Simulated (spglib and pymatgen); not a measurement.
Simulated powder pattern, Fe Kα, λ = 1.93735 Å (kinematic, ideal powder, no thermal factors, no anomalous dispersion; the 14 strongest lines at most, above 1 %, up to 2θ = 90°):

```json
[
 {"2θ (°)": "30.89", "I/Imax (%)": "64"},
 {"2θ (°)": "31.09", "I/Imax (%)": "44"},
 {"2θ (°)": "32.98", "I/Imax (%)": "51"},
 {"2θ (°)": "33.55", "I/Imax (%)": "28"},
 {"2θ (°)": "33.80", "I/Imax (%)": "56"},
 {"2θ (°)": "36.03", "I/Imax (%)": "100"},
 {"2θ (°)": "37.02", "I/Imax (%)": "18"},
 {"2θ (°)": "37.88", "I/Imax (%)": "18"},
 {"2θ (°)": "42.54", "I/Imax (%)": "13"},
 {"2θ (°)": "43.60", "I/Imax (%)": "17"},
 {"2θ (°)": "54.43", "I/Imax (%)": "22"},
 {"2θ (°)": "56.06", "I/Imax (%)": "14"},
 {"2θ (°)": "64.82", "I/Imax (%)": "19"},
 {"2θ (°)": "69.18", "I/Imax (%)": "14"}
]
```

### Question
Which structure gives this pattern?
(A) CsSiTe3, Cc (No. 9), a = 8.5469 Å, b = 14.1960 Å, c = 13.5610 Å, α = γ = 90.00°, β = 100.64°
(B) Cs(TeO3)2, R-3m, hexagonal axes (No. 166), a = b = 7.3021 Å, c = 18.3459 Å, α = β = 90.00°, γ = 120.00°
(C) CsAlTe3, P2₁/c (No. 14), a = 8.2966 Å, b = 14.1270 Å, c = 7.2821 Å, α = γ = 90.00°, β = 103.92°
(D) Cs4Sn2Te7, C2/c (No. 15), a = 16.7774 Å, b = 8.0010 Å, c = 19.4513 Å, α = γ = 90.00°, β = 105.94°

### Answer
A, CsSiTe3, Cc (No. 9), a = 8.5469 Å, b = 14.1960 Å, c = 13.5610 Å, α = γ = 90.00°, β = 100.64°

Other candidates: Cs4Sn2Te7, DFT-relaxed, Materials Project mp-505014; Cs(TeO3)2, DFT-relaxed, Materials Project mp-561786; CsAlTe3, DFT-relaxed, Materials Project mp-1189272.

The structure is the DFT-relaxed one (GGA, GGA+U or r2SCAN) of Materials Project entry mp-570957. (spglib and pymatgen; tolerance 0.01 Å.)
